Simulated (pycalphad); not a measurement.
CALPHAD calculation (pycalphad, COST 507 light-alloy database (1999)), 1 atm. The database dates from 1999; later assessments differ in places, in temperatures and in the compounds included. Phase fractions are per mole of atoms.

Task: Give the equilibrium state of Al-4.08Zn-0.38Sn (at.%) at 650 K.

Result: 
```
T = 650.00 K, P = 101325 Pa, N = 1 mol of atoms
G = -23249 J/mol, H = 9974 J/mol, S = 51.11 J/(mol K)  (SER reference)
chemical potentials (J/mol): Al -22578, Zn -37335, Sn -40892
phase             fraction      x(Al)      x(Zn)      x(Sn)
FCC_A1              0.9955     0.9593     0.0403   0.000347
LIQUID              0.0045     0.0954     0.1407     0.7639
```

Task: Give the equilibrium state of Al-4.08Zn-0.38Sn (at.%) at 400 K.

Result: fcc, fraction 0.981, with 2.6 Zn, <0.01 Sn at.%; hcp (Zn), fraction 0.016, with 99.79 Zn, 0.01 Sn at.%; bct (Sn), fraction 0.004, with 0.38 Zn, 99.39 Sn at.%.

FCC_A1 is fcc.
